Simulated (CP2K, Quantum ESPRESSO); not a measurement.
A Quantum ESPRESSO input for a self-consistent single point of ScHO2 (P1, 4 atoms in the cell) (DFT, PBEsol, plane waves, SSSP 1.1.2 efficiency (PBE) pseudopotentials):

```fortran
&control
   calculation = 'scf'
   prefix = 'ScHO2'
   outdir = './tmp'
   pseudo_dir = './'
   verbosity = 'high'
   tprnfor = .true.
   tstress = .true.
/
&system
   ibrav = 0
   nat = 4
   ntyp = 3
   ecutwfc = 60
   ecutrho = 480
   occupations = 'fixed'
   nbnd = 18
   input_dft = 'pbesol'
/
&electrons
   conv_thr = 1.0d-10
/
ATOMIC_SPECIES
Sc    44.9559  Sc_ONCV_PBE-1.0.oncvpsp.upf
H      1.0080  H.pbe-rrkjus_psl.1.0.0.UPF
O     15.9990  O.pbe-n-kjpaw_psl.0.1.UPF
ATOMIC_POSITIONS bohr
Sc    0.1482518417    0.3282717676    0.3186252811
H    -0.0688913285   -0.0171586349   12.6717444699
O     0.0073837232   -0.1509921539   14.9770321569
O    -0.0867472913   -0.1601163805   10.5625226823
K_POINTS automatic
8 8 8  0 0 0
CELL_PARAMETERS angstrom
   1.6165900000     0.9333390000     4.5309230000
  -1.6165900000     0.9333390000     4.5309230000
   0.0000000000    -1.8666770000     4.5309230000
```

**Question.** Give the CP2K input for the same structure, mesh, smearing and functional.

**Answer.** One input that does it (others would too):

```
&GLOBAL
  PROJECT scf
  RUN_TYPE ENERGY_FORCE
  PRINT_LEVEL LOW
&END GLOBAL
&FORCE_EVAL
  METHOD Quickstep
  STRESS_TENSOR ANALYTICAL
  &DFT
    BASIS_SET_FILE_NAME BASIS_MOLOPT
    POTENTIAL_FILE_NAME GTH_POTENTIALS
    &QS
      METHOD GPW
      EPS_DEFAULT 1E-10
    &END QS
    &MGRID
      CUTOFF 600
      REL_CUTOFF 50
      NGRIDS 5
    &END MGRID
    &SCF
      SCF_GUESS ATOMIC
      EPS_SCF 1E-6
      MAX_SCF 100
      ADDED_MOS 5
      &DIAGONALIZATION
        ALGORITHM STANDARD
      &END DIAGONALIZATION
      &MIXING
        METHOD BROYDEN_MIXING
        ALPHA 0.4
        NBUFFER 8
        BETA 1.5
      &END MIXING
    &END SCF
    &KPOINTS
      SCHEME MONKHORST-PACK 8 8 8
      GAMMA_CENTERED T
    &END KPOINTS
    &XC
      &XC_FUNCTIONAL
        &PBE
          PARAMETRIZATION PBESOL
        &END PBE
      &END XC_FUNCTIONAL
    &END XC
    &PRINT
      &MO
        EIGENVALUES T
        OCCUPATION_NUMBERS T
        NDIGITS 8
        FILENAME mo
        &EACH
          QS_SCF 0
        &END EACH
        ADD_LAST NUMERIC
      &END MO
      &MULLIKEN OFF
      &END MULLIKEN
    &END PRINT
  &END DFT
  &SUBSYS
    &CELL
      A 4.90038200 0.00000000 0.00000000
      B 3.83378700 3.05218400 0.00000000
      C 3.83378700 1.33972900 2.74243500
      PERIODIC XYZ
    &END CELL
    &COORD
      SCALED
      Sc       0.06768900     0.01916000    -0.04963600
      H        0.48042400     0.50297500     0.49656400
      O        0.57000800     0.56759100     0.61160400
      O        0.38187900     0.41027500     0.44146800
    &END COORD
    &KIND Sc
      BASIS_SET DZVP-MOLOPT-SR-GTH
      POTENTIAL GTH-PBE-q11
    &END KIND
    &KIND H
      BASIS_SET DZVP-MOLOPT-SR-GTH
      POTENTIAL GTH-PBE-q1
    &END KIND
    &KIND O
      BASIS_SET DZVP-MOLOPT-SR-GTH
      POTENTIAL GTH-PBE-q6
    &END KIND
  &END SUBSYS
  &PRINT
    &FORCES ON
    &END FORCES
    &STRESS_TENSOR ON
    &END STRESS_TENSOR
  &END PRINT
&END FORCE_EVAL
```

Basis settings and potentials, where a program has them, do not carry over. This input uses DFT PBEsol, GPW, DZVP-MOLOPT-SR-GTH basis, GTH-PBE potentials (GTH_POTENTIALS).

The starting cell comes from a database of computed structures (which also holds hypothetical and non-ambient phases and stackings), without a prior relaxation at this level. Its atoms were displaced at random from the sites of space group no. 166.
